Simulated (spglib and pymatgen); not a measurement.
Space group R-3m, hexagonal axes (No. 166); a = b = 3.6045 Å, c = 30.1975 Å, α = β = 90.00°, γ = 120.00°

| atom | site | symmetry | x | y | z |
|---|---|---|---|---|---|
| Hf | 6c | 3m | 0.0000 | 0.0000 | 0.2092 |
| Br | 6c | 3m | 0.0000 | 0.0000 | 0.3920 |
| N | 6c | 3m | 0.0000 | 0.0000 | 0.1382 |

Q: Expand the sites to the full conventional cell.

A: 18 atoms, in fractional coordinates:

```
atom       x       y       z
----  ------  ------  ------
Hf    0.0000  0.0000  0.2092
Hf    0.0000  0.0000  0.7908
Hf    0.3333  0.6667  0.4575
Hf    0.3333  0.6667  0.8759
Hf    0.6667  0.3333  0.1241
Hf    0.6667  0.3333  0.5425
Br    0.0000  0.0000  0.3920
Br    0.0000  0.0000  0.6080
Br    0.3333  0.6667  0.0587
Br    0.3333  0.6667  0.2747
Br    0.6667  0.3333  0.7253
Br    0.6667  0.3333  0.9413
N     0.0000  0.0000  0.1382
N     0.0000  0.0000  0.8618
N     0.3333  0.6667  0.5285
N     0.3333  0.6667  0.8049
N     0.6667  0.3333  0.1951
N     0.6667  0.3333  0.4715
```

Coordinates from mp-30302 of the Materials Project (computed, not measured). By spglib and pymatgen, symprec 0.01 Å.
